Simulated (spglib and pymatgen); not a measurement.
# K2CuCl3 structure problem

The cell below is in an arbitrary setting: basis, origin, orientation and order of atoms are not standard.

```
CELL_PARAMETERS angstrom
      0.00000     0.00000    12.54302
     11.99436     0.00000     0.00000
     11.99436     4.09392   -12.54302
ATOMIC_POSITIONS crystal
  Cl 0.55988 0.74167 0.54148
  Cl 0.48402 0.24167 0.54148
  Cl 0.13239 0.52633 0.04148
  Cl 0.91151 0.90497 0.54148
  Cl 0.91151 0.02633 0.04148
  Cl 0.21953 0.10047 0.54148
  Cl 0.82437 0.60047 0.54148
  Cl 0.48402 0.68963 0.04148
  Cl 0.21953 0.83083 0.04148
  Cl 0.55988 0.18963 0.04148
  Cl 0.13239 0.40497 0.54148
  Cl 0.82437 0.33083 0.04148
  Cu 0.07483 0.71089 0.04148
  Cu 0.07483 0.22041 0.54148
  Cu 0.96907 0.21089 0.04148
  Cu 0.96907 0.72041 0.54148
  K  0.44699 0.95275 0.04148
  K  0.25248 0.29165 0.04148
  K  0.79142 0.13965 0.54148
  K  0.59691 0.45275 0.04148
  K  0.59691 0.47855 0.54148
  K  0.44699 0.97855 0.54148
  K  0.25248 0.63965 0.54148
  K  0.79142 0.79165 0.04148
```

### Question
What is the symmetry of this crystal? Give space group, standard cell and sites.

### Answer
Orthorhombic, point group mmm, Pearson symbol oP24; the primitive cell holds 24 atoms. Sites, in one of the equivalent choices of origin:

Space group Pnma (No. 62); a = 11.9944 Å, b = 4.0939 Å, c = 12.5430 Å, α = 90.00°, β = 90.00°, γ = 90.00°

```csv
atom,site,symmetry,x,y,z
K,4c,.m.,0.3260,0.2500,0.0195
K,4c,.m.,0.0129,0.7500,0.1750
Cu,4c,.m.,0.2452,0.2500,0.3029
Cl,4c,.m.,0.2240,0.2500,0.7121
Cl,4c,.m.,0.0607,0.2500,0.3604
Cl,4c,.m.,0.3652,0.2500,0.4476
```

The structure is the DFT-relaxed one (GGA, GGA+U or r2SCAN) of Materials Project entry mp-569952. Analysis: spglib and pymatgen, 0.01 Å.
